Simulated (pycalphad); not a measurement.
## Phase fractions of Mg-49.3Zn (at.%)

Computed with pycalphad from the COST 507 light-alloy database (1999), at 1 atm. The data set is of 1999 and partly superseded. Phase fractions are per mole of atoms.

| T (K) | liquid | LAVES_C14 | MG2ZN3 | MGZN | MG7ZN3 | hcp |
|---|---|---|---|---|---|---|
| 825 | 1.000 | - | - | - | - | - |
| 775 | 0.784 | 0.216 | - | - | - | - |
| 725 | 0.620 | 0.380 | - | - | - | - |
| 675 | 0.415 | - | 0.585 | - | - | - |
| 625 | 0.356 | - | 0.644 | - | - | - |
| 575 | - | - | - | 0.946 | - | 0.054 |
| 525 | - | - | - | 0.946 | - | 0.054 |
| 475 | - | - | - | 0.947 | - | 0.053 |
| 425 | - | - | - | 0.947 | - | 0.053 |
| 375 | - | - | - | 0.948 | - | 0.052 |

Database names, with the compositions (at.%) that they take in these runs: LAVES_C14: Zn 66 Mg 34; MG2ZN3: Zn 60 Mg 40; MGZN: Zn 52 Mg 48; MG7ZN3: Mg 72 Zn 28.
